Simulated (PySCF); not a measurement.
Gas-phase reaction: ZnCl2 + 2 HOCl = ZnH2 + 2 O + 2 Cl2

Energies from PySCF, thermal terms from the rigid-rotor harmonic-oscillator model, ideal gas at 1 bar. † marks an energy on the PBE0/def2-TZVP geometry and frequencies; other levels use their own. 6-31G* has spherical d functions here. Open shells (unrestricted): O (multiplicity 3); the rest are closed-shell singlets. Spin-orbit splitting is ignored; it lowers the true energy and changes the entropy of O. B3LYP is the form with VWN-RPA correlation. Zn: all electrons, no relativistic terms. ZnH2: computed as isolated molecules; such fragments, hydroxides, amides, oligomers or adducts are transient or little studied in the gas.

```
level              ΔH°(298 K), kJ
-----------------  --------------
B3LYP/6-31G*                 1043
HF/6-31G*                     653
PBE/def2-SVP           (withheld)
PBE0/def2-QZVP†              1056
r2SCAN/def2-TZVP†      (withheld)
```

Task: Some entries are withheld; supply them.

Result: 
- PBE/def2-SVP, ΔH°(298 K), kJ: 1106
- r2SCAN/def2-TZVP†, ΔH°(298 K), kJ: 1059
